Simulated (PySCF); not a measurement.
C$_{2}$H$_{6}$As (SMILES C[As]C), doublet, geometry from GFN2-xTB. Base run: B3LYP/3-21G in PySCF.

PySCF was given this input:
```python
from pyscf import gto, scf, dft

mol = gto.M(
    atom='''
C     1.43165747   -0.26662666    0.83562543
As    0.01549836    0.11970649   -0.48591476
C    -1.48306720   -0.13045273    0.77620648
H     1.31454001   -1.27079246    1.24207516
H     2.41716250   -0.19510628    0.38106464
H     1.38575203    0.43815420    1.66535037
H    -1.47667013   -1.14038904    1.18517416
H    -2.43831371    0.03173823    0.28208196
H    -1.40545812    0.56855762    1.60844936
''',
    basis='3-21g',
    spin=1,
    verbose=4,
)

mf = dft.UKS(mol)
mf.xc = 'b3lyp'
mf.kernel()
mf.analyze()
```

Each row names what was changed in the base input (with any setting that the change needs).

| change | basis functions | E (Eh) | HOMO (eV) | dipole (D) |
|---|---|---|---|---|
| base | 52 | -2304.53979 | -5.24 | 1.11 |
| basis = x2c-SVPall; relativity = spin-free X2C; nucleus = Gaussian (with nucmod='G') | 90 | -2340.19267 | -5.39 | 0.96 |
| basis = cc-pVDZ-DK; relativity = none | 85 | -2301.59924 | -5.43 | 1.14 |
| basis = ANO-RCC-VDZP; relativity = spin-free X2C | 85 | -2340.69540 | -5.46 | 1.07 |
| basis = ANO-RCC-VDZP; relativity = spin-free X2C; nucleus = Gaussian (with nucmod='G') | 85 | -2340.67979 | -5.46 | 1.07 |
| basis = cc-pVDZ-DK; relativity = spin-free X2C; nucleus = Gaussian (with nucmod='G') | 85 | -2340.54642 | -5.38 | 0.96 |
| basis = cc-pVDZ-DK; relativity = spin-free X2C | 85 | -2340.55990 | -5.38 | 0.96 |
| basis = x2c-SVPall; relativity = none | 90 | -2305.21054 | -5.51 | 1.22 |
| basis = ANO-RCC-VDZP; relativity = none | 85 | -2300.05762 | -5.54 | 1.27 |
| basis = x2c-SVPall; relativity = spin-free X2C | 90 | -2340.20463 | -5.39 | 0.96 |

Totals shift with the method and basis; they matter in differences.

Open shells are given as the SCF converged; they aren't shown to be the lowest states, and a large step between rows can be another state.

Basis sets contracted for a relativistic Hamiltonian are a mismatch without it, so the rows without relativity aren't non-relativistic limits. No row has spin-orbit coupling; sets with core potentials leave out the core electrons.
